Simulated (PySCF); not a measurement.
Gas-phase reaction: I2 + 2 OH = 2 HOI

Energies from PySCF (xtb for GFN2), thermal terms from the rigid-rotor harmonic-oscillator model, ideal gas at 1 bar. † marks an energy on the PBE0/def2-TZVP geometry and frequencies; other levels use their own. MP2 and CCSD(T) freeze the core. Open shells (unrestricted): OH (multiplicity 2); the rest are closed-shell singlets. GFN2 has no spin-polarisation term. Spin-orbit splitting is ignored; it lowers the true energy and changes the entropy of OH. I: scalar-relativistic def2 core potential, no spin-orbit coupling. MP2 isn't extrapolated to the basis-set limit. CCSD(T) isn't extrapolated to the basis-set limit.

| level | ΔH°(298 K), kJ |
|---|---|
| CCSD(T)/def2-SVP† | ___ |
| CCSD(T)/def2-TZVPP† | -244 |
| GFN2-xTB | -487 |
| M06-2X/def2-TZVP† | ___ |
| MP2/def2-SVP† | -226 |
| MP2/def2-TZVPP† | -280 |
| PBE0/def2-QZVP† | ___ |
| LDA/def2-TZVP† | ___ |
| ωB97M-V/def2-TZVP† | -253 |

Task: What belongs in the gaps?

Result: 
- CCSD(T)/def2-SVP†, ΔH°(298 K), kJ: -192
- M06-2X/def2-TZVP†, ΔH°(298 K), kJ: -242
- PBE0/def2-QZVP†, ΔH°(298 K), kJ: -238
- LDA/def2-TZVP†, ΔH°(298 K), kJ: -387
